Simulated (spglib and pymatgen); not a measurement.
```yaml
crystal:
  lattice:
    - [2.51115, -4.94333, 0.00000]
    - [2.51115, 4.94333, 0.00000]
    - [0.00000, 0.00000, 4.17832]
  atoms:
    - { symbol: Sr, position: [0.50000, 0.50000, 0.00000] }
    - { symbol: Cu, position: [0.19213, 0.80787, 0.00000] }
    - { symbol: Cu, position: [0.80787, 0.19213, 0.00000] }
    - { symbol: Cu, position: [0.00000, 0.50000, 0.50000] }
    - { symbol: Cu, position: [0.50000, 0.00000, 0.50000] }
    - { symbol: Ag, position: [0.00000, 0.00000, 0.50000] }
```

Q: Convert this structure to an XYZ file.

A: 
```xyz
6
Lattice="2.5112 -4.9433 0.0000 2.5112 4.9433 0.0000 0.0000 0.0000 4.1783" Properties=species:S:1:pos:R:3 pbc="T T T"
Sr     2.5112     0.0000     0.0000
Cu     2.5112     3.0438     0.0000
Cu     2.5112    -3.0438     0.0000
Cu     1.2556     2.4717     2.0892
Cu     1.2556    -2.4717     2.0892
Ag     0.0000     0.0000     2.0892
```

The structure is the DFT-relaxed one (GGA, GGA+U or r2SCAN) of Materials Project entry mp-1218338. (spglib and pymatgen; tolerance 0.01 Å.)
